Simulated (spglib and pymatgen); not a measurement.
Space group Fd-3m, origin choice 1 (No. 227); a = b = c = 10.4607 Å, α = β = γ = 90.00°

```csv
atom,site,symmetry,x,y,z
Tc,16d,.-3m,0.6250,0.6250,0.6250
Pb,16c,.-3m,0.1250,0.1250,0.1250
O,48f,2.mm,0.0000,0.0000,0.3056
```

Q: Which reflections appear in the electron diffraction pattern down [101]?

A: one of each Friedel pair, out to 0.54 1/Å (kinematic intensities, thin crystal, no double diffraction; above 0.5 % of the strongest):

```csv
hkl,g (1/Å),d (Å),I (%)
2 2 -2,0.331,3.020,100
2 -2 -2,0.331,3.020,100
040,0.382,2.615,48
3 1 -3,0.417,2.400,2.6
3 -1 -3,0.417,2.400,2.6
2 4 -2,0.468,2.135,1.4
2 -4 -2,0.468,2.135,1.4
3 3 -3,0.497,2.013,0.8
3 -3 -3,0.497,2.013,0.8
1 5 -1,0.497,2.013,2.6
1 -5 -1,0.497,2.013,2.6
4 0 -4,0.541,1.849,62
```

Coordinates from mp-687205 of the Materials Project (computed, not measured). (spglib and pymatgen; tolerance 0.01 Å.)
